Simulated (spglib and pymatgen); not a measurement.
## CuSnF₆ in R-3

Space group R-3, hexagonal axes (No. 148); a = b = 5.173 Å, c = 13.756 Å, α = β = 90.00°, γ = 120.00°

```csv
atom,site,symmetry,x,y,z
Cu,3b,-3.,0.0000,0.0000,0.5000
Sn,3a,-3.,0.0000,0.0000,0.0000
F,18f,1,0.0424,0.3326,0.0830
```

Question: Expand the sites to the full conventional cell.

Answer: 24 atoms, in fractional coordinates:

| atom | x | y | z |
|---|---|---|---|
| Cu | 0.0000 | 0.0000 | 0.5000 |
| Cu | 0.3333 | 0.6667 | 0.1667 |
| Cu | 0.6667 | 0.3333 | 0.8333 |
| Sn | 0.0000 | 0.0000 | 0.0000 |
| Sn | 0.3333 | 0.6667 | 0.6667 |
| Sn | 0.6667 | 0.3333 | 0.3333 |
| F | 0.0007 | 0.3765 | 0.7497 |
| F | 0.0424 | 0.3326 | 0.0830 |
| F | 0.0431 | 0.7091 | 0.5837 |
| F | 0.2902 | 0.9576 | 0.0830 |
| F | 0.2909 | 0.3341 | 0.5837 |
| F | 0.3326 | 0.2902 | 0.9170 |
| F | 0.3341 | 0.0431 | 0.4163 |
| F | 0.3757 | 0.9993 | 0.7497 |
| F | 0.3765 | 0.3757 | 0.2503 |
| F | 0.6235 | 0.6243 | 0.7497 |
| F | 0.6243 | 0.0007 | 0.2503 |
| F | 0.6659 | 0.9569 | 0.5837 |
| F | 0.6674 | 0.7098 | 0.0830 |
| F | 0.7091 | 0.6659 | 0.4163 |
| F | 0.7098 | 0.0424 | 0.9170 |
| F | 0.9569 | 0.2909 | 0.4163 |
| F | 0.9576 | 0.6674 | 0.9170 |
| F | 0.9993 | 0.6235 | 0.2503 |

Structure: Materials Project mp-13906, relaxed with DFT. Analysis: spglib and pymatgen, 0.01 Å.
